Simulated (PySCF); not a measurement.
Gas-phase reaction: 3 C₄H₈ (trans-2-butene) → 4 C₃H₄ (allene) + 4 H₂

Computed with PySCF (xtb for GFN2) and rigid-rotor harmonic-oscillator thermochemistry at 1 bar. Table values come from the NASA 1993 polynomials. † marks an energy on the PBE0/def2-TZVP geometry and frequencies; other levels use their own. MP2 and CCSD(T) freeze the core. 6-31G* has spherical d functions here. All species are closed-shell singlets. B3LYP is the form with VWN-RPA correlation. MP2 isn't extrapolated to the basis-set limit. CCSD(T) isn't extrapolated to the basis-set limit. The table's entry may be an old estimate for C₄H₈ (trans-2-butene) (not checked at source).

```csv
level,"ΔH°(298 K), kJ"
table,796.7
B3LYP/6-31G*,785.9
CCSD(T)/def2-SVP†,[?]
GFN2-xTB,[?]
HF/6-31G*,[?]
HF/def2-TZVP†,775.8
M06-2X/def2-TZVP†,772.6
MP2/def2-SVP†,883.8
PBE/def2-TZVP†,749.0
PBE0/def2-SVP†,[?]
r2SCAN/def2-TZVP†,775.6
ωB97M-V/def2-TZVP†,791.8
```

Task: Fill in the missing entries.

Result: 
- CCSD(T)/def2-SVP†, ΔH°(298 K), kJ: 842.4
- GFN2-xTB, ΔH°(298 K), kJ: 917.4
- HF/6-31G*, ΔH°(298 K), kJ: 853.4
- PBE0/def2-SVP†, ΔH°(298 K), kJ: 903.0
